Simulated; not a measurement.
# Ga(1−x)B(x)As (zinc blende start): ordered cells across the composition range

Aim: how do volume, mixing energy and zone-centre response change with x in Ga(1−x)B(x)As (zinc blende start)?

Method: DFT LDA, scalar-relativistic, plane waves, PAW; PAW set soft_1.

**1. The starting structure**

It takes space group F-43m (No. 216, cubic). Conventional cell: a = 5.650 Å, b = 5.650 Å, c = 5.650 Å, α = 90.00°, β = 90.00°, γ = 90.00°. Nearest to Ga lie 4 As at 2.45 Å. As has 4 Ga at 2.45 Å nearest. Farther neighbours are not listed.

**2. First relaxation: x = 0**

The cell for x = 0 and its atoms are relaxed from a typed start.

The input, input.yaml:

```yaml
crystal:
  lattice:
    - [5.65, 0.0, 0.0]
    - [0.0, 5.65, 0.0]
    - [0.0, 0.0, 5.65]
  atoms:
    - { symbol: Ga, position: [0.0, 0.0, 0.0] }
    - { symbol: Ga, position: [0.5, 0.5, 0.0] }
    - { symbol: Ga, position: [0.5, 0.0, 0.5] }
    - { symbol: Ga, position: [0.0, 0.5, 0.5] }
    - { symbol: As, position: [0.25, 0.25, 0.25] }
    - { symbol: As, position: [0.75, 0.75, 0.25] }
    - { symbol: As, position: [0.75, 0.25, 0.75] }
    - { symbol: As, position: [0.25, 0.75, 0.75] }
kpoints:
  mp_grid: { grid: [6, 6, 6] }
hamiltonian:
  xc: lda
  pseudopotentials: { kind: paw, paw: { folder: soft_1 }, xc_functional: pbe }
scf:
  occupations: { method: gaussian, width: 0.02 }
output:
  forces: true
  stress: true
  eigenvalues: true
relax:
  adjacent_minimum: "off"
  f_tol: 0.004
  max_steps: 80
  cell: { stress_tol: 0.04 }
```

The run is started by

```sh
> dft run input.yaml --threads 4 --pin off --max-ram 16384MiB --backend cpu --events-out ev --progress --plain --runs-dir out
```

Numbers of over 12 decimals in the logs are rounded to 6 here.

Log:

```text
Engine: dft, aarch64-unknown-linux-gnu
Pseudopotentials: kind: paw
Pseudopotential: Ga, paw, valence charge 13, recommended cutoff 420 eV (normal), soft_1/Ga.paw
Pseudopotential: As, paw, valence charge 15, recommended cutoff 420 eV (normal), soft_1/As.paw
Functional definition: SPW92
  exchange = slater_x
  correlation = pw_c
Crystal: 8 atoms, lattice volume = 180.362 Å³
[...]
- [5.602806, 0, 0]
    - [0, 5.602806, 0]
    - [0, 0, 5.602806]
  atoms:
    - { symbol: Ga, position: [0, 0, 0] }
    - { symbol: Ga, position: [0.5, 0.5, 0] }
    - { symbol: Ga, position: [0.5, 0, 0.5] }
    - { symbol: Ga, position: [0, 0.5, 0.5] }
    - { symbol: As, position: [0.25, 0.25, 0.25] }
    - { symbol: As, position: [0.750000, 0.750000, 0.25] }
    - { symbol: As, position: [0.750000, 0.25, 0.750000] }
    - { symbol: As, position: [0.25, 0.750000, 0.750000] }
[key lines of the parts left out:]
SCF converged after 6 iterations
Free energy (F): -33925.227502 eV
Fermi energy:    8.222330 eV
P = ⅓ Tr σ = 0.0095 GPa (0.095 kbar)
```

Run time: 27 s. Hardware: 4 threads of Arm Neoverse V1, shared host; peak memory 0.66 GiB; 1.8 min of CPU time.

Step by step:

| step | energy less that of the first step (eV) | largest force component (eV/Å) | pressure (GPa) | volume (Å³) |
| --- | --- | --- | --- | --- |
| 1 | 0.0000 | 0.0000 | -1.76 | 180.36 |
| 2 | -0.0253 | 0.0000 | -0.22 | 176.44 |
| 3 | -0.0257 | 0.0000 | 0.01 | 175.88 |
| 4* | -0.0251 | 0.0000 | 0.01 | 175.88 |

Relaxation steps marked * repeat the geometry before them on a plane-wave basis chosen anew for their cell, so energy and pressure can jump there.

Forces are held to the 96 operations that the run works with; a distortion that breaks them can't arise in this run.

| conventional cell, symmetrised | before | after | change |
| --- | --- | --- | --- |
| a (Å) | 5.650 | 5.603 | -0.8 % |
| b (Å) | 5.650 | 5.603 | -0.8 % |
| c (Å) | 5.650 | 5.603 | -0.8 % |
| volume (Å³/atom) | 22.55 | 21.99 | -2.5 % |

Numbers from this step:

```
pressure          : 0.009538 GPa
gap on the k-mesh : 0.4921 eV
volume per atom   : 21.99 Å³
```

The relaxation ends at 21.99 Å³/atom.

**3. Relaxation of a member: x = 0**

The relaxation for x = 0 is finished with tight tolerances.

input.yaml, the sections that differ from step 2:

```yaml
crystal:
  lattice:
    - [5.6028064624, 0.0, 0.0]
    - [0.0, 5.6028064624, 0.0]
    - [0.0, 0.0, 5.6028064624]
  atoms:
    - { symbol: Ga, position: [0.0, 0.0, 0.0] }
    - { symbol: Ga, position: [0.5, 0.5, 0.0] }
    - { symbol: Ga, position: [0.5, 0.0, 0.5] }
    - { symbol: Ga, position: [0.0, 0.5, 0.5] }
    - { symbol: As, position: [0.25, 0.25, 0.25] }
    - { symbol: As, position: [0.75, 0.75, 0.25] }
    - { symbol: As, position: [0.75, 0.25, 0.75] }
    - { symbol: As, position: [0.25, 0.75, 0.75] }
scf:
  occupations: { method: fixed }
relax:
  adjacent_minimum: "off"
  f_tol: 0.001
  max_steps: 60
  cell: { stress_tol: 0.01 }
# kpoints, hamiltonian, output: as in step 2
```

Log:

```text
[...]
Crystal: 8 atoms, lattice volume = 175.880 Å³
Basis set: ecut = 420 eV, 3407 PW (Γ)
Bands: 68, of which v1, the nominal top of the filled ones, is band 56 counted from 1 (55 counted from 0)
Symmetry: 96 space group operations
[...]
k-points: 20 of 216 (time reversal used)
[...]
- [5.6028064624, 0.0, 0.0]
    - [0.0, 5.6028064624, 0.0]
    - [0.0, 0.0, 5.6028064624]
  atoms:
    - { symbol: Ga, position: [0.0, 0.0, 0.0] }
    - { symbol: Ga, position: [0.5, 0.5, 0.0] }
    - { symbol: Ga, position: [0.5, 0.0, 0.5] }
    - { symbol: Ga, position: [0.0, 0.5, 0.5] }
    - { symbol: As, position: [0.25, 0.25, 0.25] }
    - { symbol: As, position: [0.75, 0.75, 0.25] }
    - { symbol: As, position: [0.75, 0.25, 0.75] }
    - { symbol: As, position: [0.25, 0.75, 0.75] }
[key lines of the parts left out:]
SCF converged after 8 iterations
Free energy (F): -33925.227502 eV
Fermi energy:    7.975818 eV
P = ⅓ Tr σ = 0.0095 GPa (0.095 kbar)
```

Run time: 16 s. Hardware: 4 threads; peak memory 0.63 GiB; 64 s of CPU time.

Little changed from the start: no atom moved by 0.005 Å and no cell edge by 0.1 %.

The forces vanish by symmetry.

**4. Zone-centre modes of the member: x = 0**

The zone-centre modes follow for x = 0, with the response to a field. This cell is a multiple of the primitive cell of the parent lattice, whose zone-edge modes fold onto its centre.

Edit input.yaml of step 3 so:

```diff
@@ -22,9 +22,6 @@
 output:
-  forces: true
-  stress: true
   eigenvalues: true
-relax:
-  adjacent_minimum: "off"
-  f_tol: 0.001
-  max_steps: 60
-  cell: { stress_tol: 0.01 }
+phonons:
+  method: dfpt
+  dielectric: true
+  rigid_motions: translations
```

Log:

```text
[...]
Crystal: 8 atoms, lattice volume = 175.880 Å³
Basis set: ecut = 420 eV, 3407 PW (Γ), exchange–correlation on 80×80×80 points (8 copies of the dense FFT grid, shifted against one another)
Bands: 68, of which v1, the nominal top of the filled ones, is band 56 counted from 1 (55 counted from 0)
Symmetry: 96 space group operations
k-points: 68 of 216 (irreducible under 2 space group operations, time reversal used)
[...]
SCF iter   1: F=—  HF=-33925.843860 eV  |F-HF|=—  |Δ(HF+E_count)|=         —  Δρ=4.25e-2  dr2=2.01e0  ethr=3.10e-3  ⟨swp⟩=4.9  Hψ=14770  notcnv=0  defer=601
[...]
SCF iter  11: F=-33925.227505 eV  HF=-33925.227505 eV  |F-HF|=1.46e-11  |Δ(HF+E_count)|=  5.82e-11  Δρ=6.93e-8  dr2=5.78e-12  ethr=1.00e-12  ⟨swp⟩=11.7  Hψ=27958  notcnv=0
SCF 1 converged in 11 iterations: F = -33925.227505 eV  dr2 = 5.78e-12
[...]
DFPT response loops at Γ: preconditioner auto → Resta (q_TF=auto, 2.531 Å⁻¹)  ε∞=11.0 (no band partly filled); β = 1.00, the filter's whole step (`scf.mixing.beta` (0.50) is not read by the response loops at its default; to damp them type it under 1.00, their step now; it binds the ground state too); Broyden in place of MSR1
── the response to a field inside a basis, on 10×10×10 k-points: an SCF that follows is theirs, and a resumed run solves both again ──
Bands: 57, of which v1, the nominal top of the filled ones, is band 56 counted from 1 (55 counted from 0)
k-points: 35
[...]
Eigensolver: Dense (35 Hₖ)
SCF iter   1: F=—  HF=-33924.838691 eV  |F-HF|=—  |Δ(HF+E_count)|=         —  Δρ=5.44e-4  dr2=2.01e-4  ethr=1.00e-1
[...]
SCF iter   6: F=-33924.838558 eV  HF=-33924.838558 eV  |F-HF|=1.30e-9  |Δ(HF+E_count)|=   4.12e-8  Δρ=1.58e-6  dr2=6.11e-9  ethr=1.79e-10
SCF 1 converged in 6 iterations: F = -33924.838558 eV  dr2 = 6.11e-9
[...]
WARN: field response: inside a basis, on 10×10×10 points, no mesh in reach settles it: take ε∞, Z* and everything formed from them with what they may err, as stated (eps_inf_uncertainty, zstar_uncertainty_e), and compare with field_mesh: kpoints on a denser kpoints.mp_grid
WARN: field response: ε∞ stands inside a basis, on 10×10×10 points; the force constants stand on the 6×6×6 k-mesh, whose period is 7.30 times the interband length at k = (0.0000, 0.0000, 0.0000), direct gap 0.492 eV, under 14: take them and everything formed from them as unconverged, and compare with a denser kpoints.mp_grid
SCF converged after 11 iterations
Free energy (F): -33925.227505 eV
[...]
Internal energy: -33925.227505 eV  (E = F + TS)
E sigma→0 (E₀):  -33925.227505 eV
Fermi energy:    7.975818 eV
[...]
--- Band table (eV; the first three rows and the last of 68) ---
  k-point 0: bands = [... 52 lower, 5.1958, 7.9758, 7.9758, 7.9758, 8.4680, 9.2786, 9.2786, 9.2786, ... 8 higher]
  k-point 1: bands = [... 52 lower, 5.3142, 6.6777, 7.6255, 7.6255, 9.2459, 9.7335, 9.8209, 9.8209, ... 8 higher]
  k-point 2: bands = [... 52 lower, 5.6620, 5.6620, 6.9167, 6.9167, 9.4189, 10.4379, 10.5225, 11.0616, ... 8 higher]
  k-point 67: bands = [... 52 lower, 6.7904, 6.7904, 6.7904, 6.7904, 8.9025, 8.9025, 8.9025, 8.9025, ... 8 higher]
--- Phonons (Γ-DFPT): 2 representative perturbations + reference, on 68 of 216 k-points (Σ response iterations 7) ---
  k mesh reduced under 2 symmetry operations, with k and −k counted as one. Each operation leaves every solved perturbation unchanged. A smaller set is not considered because the run solves the response to a homogeneous field
  ASR residual: 6.942e-5 → 0.000e0 eV/Å²; symmetrization residual: 2.620e-5 eV/Å²
  ASR residual per site (eV/Å²): 6.94e-5 6.94e-5 6.94e-5 6.94e-5 8.26e-6 8.26e-6 8.26e-6 8.26e-6
  Γ frequencies (cm⁻¹): 0.00 0.00 0.00 75.29 75.29 75.29 75.29 75.29 75.29 220.95 220.95 220.95 236.16 236.16 236.16 253.65 253.65 253.65 253.65 253.65 253.65 268.86 268.86 268.86
  ε∞ (high-frequency dielectric tensor):
       14.786459    -0.000000     0.000000
       -0.000000    14.786459    -0.000000
        0.000000    -0.000000    14.786459
  ε⁰ (static dielectric tensor: ions relaxed, cell fixed):
       16.669404    -0.000000     0.000000
       -0.000000    16.669404     0.000000
        0.000000     0.000000    16.669404
  ε⁰ − ε∞ (ionic part):
        1.882945     0.000000     0.000000
        0.000000     1.882945     0.000000
        0.000000     0.000000     1.882945
  softest optical mode at Γ: 75.29 cm⁻¹; the repairs (sum rule, projections) moved no ω² at Γ by more than (1.65 cm⁻¹)²
  Born effective charges Z* (e; rows j = field, columns β = displacement):
    site 0:
         2.09578    0.00000    0.00000
         0.00000    2.09578    0.00000
         0.00000   -0.00000    2.09578
    site 1:
         2.09578    0.00000    0.00000
         0.00000    2.09578    0.00000
         0.00000   -0.00000    2.09578
    site 2:
         2.09578    0.00000   -0.00000
         0.00000    2.09578    0.00000
         0.00000    0.00000    2.09578
    site 3:
         2.09578   -0.00000   -0.00000
         0.00000    2.09578    0.00000
        -0.00000   -0.00000    2.09578
    site 4:
        -2.09578    0.00000   -0.00000
         0.00000   -2.09578   -0.00000
        -0.00000   -0.00000   -2.09578
    site 5:
        -2.09578   -0.00000   -0.00000
        -0.00000   -2.09578   -0.00000
        -0.00000    0.00000   -2.09578
    site 6:
        -2.09578   -0.00000    0.00000
         0.00000   -2.09578   -0.00000
         0.00000    0.00000   -2.09578
    site 7:
        -2.09578   -0.00000    0.00000
        -0.00000   -2.09578    0.00000
         0.00000    0.00000   -2.09578
  Z* charge neutrality: 3.050e-1 e pre-enforcement
  solved inside a basis spanned on kpoints, on 10×10×10 k-points transformed towards the longest dipole, which do not settle them: ε∞ is read to err by 1.6e0, Z* by 8.6e-1 e (field_mesh: kpoints solves on kpoints); Z* is corrected for what the basis lacks
  optical modes at Γ without the LO–TO term, one row a degenerate level:
      ω (cm⁻¹)  modes    IR ((D/Å)²/amu)
         75.29      6             0.0000
        220.95      3             0.0000
        236.16      3             0.0000
        253.65      6             0.0000
        268.86      3            33.6710
  optical modes at Γ + LO–TO along q̂ = [1.0000, 0.0000, 0.0000]:
      ω (cm⁻¹)  modes    IR ((D/Å)²/amu)
         75.29      6             0.0000
        220.95      3             0.0000
[...]
optical modes at Γ + LO–TO along q̂ = [0.0000, 1.0000, 0.0000]:
      ω (cm⁻¹)  modes    IR ((D/Å)²/amu)
         75.29      6             0.0000
        220.95      3             0.0000
        236.16      3             0.0000
        253.65      6             0.0000
        268.86      2            22.4473
        285.46      1            11.2237
  optical modes at Γ + LO–TO along q̂ = [0.0000, 0.0000, 1.0000]:
      ω (cm⁻¹)  modes    IR ((D/Å)²/amu)
         75.29      6             0.0000
        220.95      3             0.0000
        236.16      3             0.0000
        253.65      6             0.0000
        268.86      2            22.4473
        285.46      1            11.2237
```

Elapsed: 3.3 min, on 4 threads; peak memory 3.4 GiB; 13 min of CPU time.

The column dr2 measures how far the density is from self-consistency, as an energy; F and HF (Harris–Foulkes) agree once it is small.

This step gave:

```
sum-rule residual before enforcement                            : 6.94e-5 eV/Å²
miss of the charge sum rule                                     : 0.3050 e
estimated error of the dielectric tensor                        : 1.589
estimated error of the Born charges                             : 0.8560 e
mean high-frequency dielectric constant                         : 14.79
largest Born charge (third of the trace)                        : 2.096 e
mean static dielectric constant                                 : 16.67
top of the zone-centre spectrum with the field                  : 285.5 cm⁻¹
highest mode at the zone centre of this cell (no LO-TO term)    : 268.9 cm⁻¹
lowest mode at the zone centre of this cell, translations apart : 75.29 cm⁻¹
```

Without the LO-TO term. Patterns of degenerate modes are one choice out of their space. The modes at Γ (shares of kinetic energy by element, %):

| mode | frequency (cm⁻¹) | Ga % | As % |
| --- | --- | --- | --- |
| 1 | 0.0 | 48 | 52 |
| 2 | 0.0 | 48 | 52 |
| 3 | 0.0 | 48 | 52 |
| 4 | 75.3 | 56 | 44 |
| 5 | 75.3 | 56 | 44 |
| 6 | 75.3 | 56 | 44 |
| 7 | 75.3 | 56 | 44 |
| 8 | 75.3 | 56 | 44 |
| 9 | 75.3 | 56 | 44 |
| 10 | 220.9 | 0 | 100 |
| 11 | 220.9 | 0 | 100 |
| 12 | 220.9 | 0 | 100 |
| 13 | 236.2 | 100 | 0 |
| 14 | 236.2 | 100 | 0 |
| 15 | 236.2 | 100 | 0 |
| 16 | 253.7 | 44 | 56 |
| 17 | 253.7 | 44 | 56 |
| 18 | 253.7 | 44 | 56 |
| 19 | 253.7 | 44 | 56 |
| 20 | 253.7 | 44 | 56 |
| 21 | 253.7 | 44 | 56 |
| 22 | 268.9 | 52 | 48 |
| 23 | 268.9 | 52 | 48 |
| 24 | 268.9 | 52 | 48 |

Displacements in mode 8 (75.3 cm⁻¹), the largest set to 1:
```
Ga1  0.00 -0.12 -0.80
Ga2 -0.13  0.79  0.80
Ga3  0.13  0.12 -0.88
Ga4  0.00 -0.79  0.88
As5 -0.44 -0.02 -0.33
As6  1.00 -0.09  0.33
As7 -1.00  0.02  0.44
As8  0.44  0.09 -0.44
```

Displacements in mode 18 (253.7 cm⁻¹), the largest set to 1:
```
Ga1  0.10 -0.17 -0.34
Ga2 -0.04  0.20  0.34
Ga3  0.04  0.17 -1.00
Ga4 -0.10 -0.20  1.00
As5  0.72 -0.39  0.13
As6 -0.75  0.33 -0.13
As7  0.75  0.39 -0.28
As8 -0.72 -0.33  0.28
```

Levels of the cell without the LO-TO term. Infrared lines, with heights relative to the strongest:

| position (cm⁻¹) | relative intensity |
| --- | --- |
| 75 | 0.0 |
| 221 | 0.0 |
| 236 | 0.0 |
| 254 | 0.0 |
| 269 | 100 |

Without the field, and with the three translations set apart, the lowest mode of the cell is real, 75.3 cm⁻¹, and the highest lies at 268.9 cm⁻¹.

The log warns of the k mesh: “the force constants stand on the 6×6×6 k-mesh, whose period is 7.30 times the interband length at k = (0.0000, 0.0000, 0.0000), direct gap 0.492 eV, under 14: take them and everything formed from them as unconverged”. So the frequencies of this run count as unconverged too.

**5. First relaxation: x = 1**

The cell for x = 1 and its atoms are relaxed from a typed start.

System of this step: BAs. The structure is cubic, space group F-43m (No. 216). The conventional cell has a = 4.780 Å, b = 4.780 Å, c = 4.780 Å, α = 90.00°, β = 90.00°, γ = 90.00°. Nearest to B lie 4 As at 2.07 Å. As has 4 B at 2.07 Å nearest. Farther neighbours are not listed.

The input, input.yaml:

```yaml
crystal:
  lattice:
    - [4.78, 0.0, 0.0]
    - [0.0, 4.78, 0.0]
    - [0.0, 0.0, 4.78]
  atoms:
    - { symbol: B, position: [0.0, 0.0, 0.0] }
    - { symbol: B, position: [0.5, 0.5, 0.0] }
    - { symbol: B, position: [0.5, 0.0, 0.5] }
    - { symbol: B, position: [0.0, 0.5, 0.5] }
    - { symbol: As, position: [0.25, 0.25, 0.25] }
    - { symbol: As, position: [0.75, 0.75, 0.25] }
    - { symbol: As, position: [0.75, 0.25, 0.75] }
    - { symbol: As, position: [0.25, 0.75, 0.75] }
kpoints:
  mp_grid: { grid: [6, 6, 6] }
hamiltonian:
  xc: lda
  pseudopotentials: { kind: paw, paw: { folder: soft_1 }, xc_functional: pbe }
scf:
  occupations: { method: gaussian, width: 0.02 }
output:
  forces: true
  stress: true
  eigenvalues: true
relax:
  adjacent_minimum: "off"
  f_tol: 0.004
  max_steps: 80
  cell: { stress_tol: 0.04 }
```

Log:

```text
[...]
Crystal: 8 atoms, lattice volume = 109.215 Å³
Basis set: ecut = 420 eV, 2103 PW (Γ)
Bands: 44, of which v1, the nominal top of the filled ones, is band 36 counted from 1 (35 counted from 0)
Symmetry: 96 space group operations
[...]
k-points: 20 of 216 (time reversal used)
[...]
cell:  # Å, volume = 105.9583 Å³
    - [4.732003, 0, 0]
    - [0, 4.732003, 0]
    - [0, 0, 4.732003]
  atoms:
    - { symbol: B, position: [0, 0, 0] }
    - { symbol: B, position: [0.5, 0.5, 0] }
    - { symbol: B, position: [0.5, 0, 0.5] }
    - { symbol: B, position: [0, 0.5, 0.5] }
    - { symbol: As, position: [0.25, 0.25, 0.25] }
    - { symbol: As, position: [0.750000, 0.750000, 0.25] }
    - { symbol: As, position: [0.750000, 0.25, 0.750000] }
    - { symbol: As, position: [0.25, 0.750000, 0.750000] }
[key lines of the parts left out:]
SCF converged after 5 iterations
Free energy (F): -19694.140855 eV
Fermi energy:    11.413245 eV
P = ⅓ Tr σ = -0.0210 GPa (-0.210 kbar)
```

Elapsed: 11 s, on 4 threads; peak memory 0.41 GiB; 44 s of CPU time.

Step by step:

| step | energy less that of the first step (eV) | largest force component (eV/Å) | pressure (GPa) | volume (Å³) |
| --- | --- | --- | --- | --- |
| 1 | 0.0000 | 0.0000 | -4.20 | 109.22 |
| 2 | -0.0428 | 0.0000 | -1.05 | 106.73 |
| 3 | -0.0458 | 0.0000 | 0.05 | 105.92 |
| 4 | -0.0458 | 0.0000 | 0.00 | 105.96 |
| 5* | -0.0441 | 0.0000 | -0.02 | 105.96 |

Relaxation steps marked * repeat the geometry before them on a plane-wave basis chosen anew for their cell, so energy and pressure can jump there.

The run keeps the 96 symmetry operations that it works with, so distortions that break them were not tested.

| conventional cell, symmetrised | before | after | change |
| --- | --- | --- | --- |
| a (Å) | 4.780 | 4.732 | -1.0 % |
| b (Å) | 4.780 | 4.732 | -1.0 % |
| c (Å) | 4.780 | 4.732 | -1.0 % |
| volume (Å³/atom) | 13.65 | 13.24 | -3.0 % |

The relaxation ends at 13.24 Å³/atom.

The cell shrank by 3.0 % in volume.

**6. A member of the series: x = 1**

The relaxation for x = 1 is finished with tight tolerances.

input.yaml, the sections that differ from step 5:

```yaml
crystal:
  lattice:
    - [4.7320028875, 0.0, 0.0]
    - [0.0, 4.7320028875, 0.0]
    - [0.0, 0.0, 4.7320028875]
  atoms:
    - { symbol: B, position: [0.0, 0.0, 0.0] }
    - { symbol: B, position: [0.5, 0.5, 0.0] }
    - { symbol: B, position: [0.5, 0.0, 0.5] }
    - { symbol: B, position: [0.0, 0.5, 0.5] }
    - { symbol: As, position: [0.25, 0.25, 0.25] }
    - { symbol: As, position: [0.75, 0.75, 0.25] }
    - { symbol: As, position: [0.75, 0.25, 0.75] }
    - { symbol: As, position: [0.25, 0.75, 0.75] }
scf:
  occupations: { method: fixed }
relax:
  adjacent_minimum: "off"
  f_tol: 0.001
  max_steps: 60
  cell: { stress_tol: 0.01 }
# kpoints, hamiltonian, output: as in step 5
```

Log:

```text
[...]
Crystal: 8 atoms, lattice volume = 105.958 Å³
Basis set: ecut = 420 eV, 2103 PW (Γ)
Bands: 44, of which v1, the nominal top of the filled ones, is band 36 counted from 1 (35 counted from 0)
Symmetry: 96 space group operations
[...]
k-points: 20 of 216 (time reversal used)
[...]
cell:  # Å, volume = 105.9473 Å³
    - [4.731839, 0, 0]
    - [0, 4.731839, 0]
    - [0, 0, 4.731839]
  atoms:
    - { symbol: B, position: [0, 0, 0] }
    - { symbol: B, position: [0.5, 0.5, 0] }
    - { symbol: B, position: [0.5, 0, 0.5] }
    - { symbol: B, position: [0, 0.5, 0.5] }
    - { symbol: As, position: [0.25, 0.25, 0.25] }
    - { symbol: As, position: [0.75, 0.75, 0.25] }
    - { symbol: As, position: [0.75, 0.25, 0.75] }
    - { symbol: As, position: [0.25, 0.75, 0.75] }
[key lines of the parts left out:]
SCF converged after 5 iterations
Free energy (F): -19694.140862 eV
Fermi energy:    10.859490 eV
P = ⅓ Tr σ = -0.0057 GPa (-0.057 kbar)
```

Run time: 6.7 s. Hardware: 4 threads; peak memory 0.4 GiB.

Little changed from the start: no atom moved by 0.005 Å and no cell edge by 0.1 %.

The forces vanish by symmetry.

[end of part 1 of 2]

[Logs are printed without paths, hosts, clocks, repeated set-up lines and the standing remarks that a program may print on its own settings, such as how far it seeks lower states.]

[Hosts, paths, dates, database ids (printed as entryN), source tags and the programs' standing remarks are cut or masked in the printed files.]
